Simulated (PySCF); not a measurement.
Gas-phase reaction: 4 C₃H₅ (allyl) + 2 C₄H₁₀ (n-butane) → 5 C₄H₈ (trans-2-butene)

Energies from PySCF, thermal terms from the rigid-rotor harmonic-oscillator model, ideal gas at 1 bar. 'Table' is the NASA 1993 thermochemical table (part measured, part estimated). † marks an energy on the PBE0/def2-TZVP geometry and frequencies; other levels use their own. 6-31G* has spherical d functions here. Open shells (unrestricted): C₃H₅ (allyl) (multiplicity 2); the rest are closed-shell singlets. The table's entry may be an old estimate for C₃H₅ (allyl), C₄H₈ (trans-2-butene) (not checked at source). Warning, spin contamination: C₃H₅ (allyl) (HF/6-31G*, HF/def2-TZVP†).

HF/6-31G* gives ΔH°(298 K) = -171.0 kJ.

What does HF/def2-TZVP† give, and where does the table lie?

HF/def2-TZVP†: -188.7 kJ. Table: -479.4 kJ.
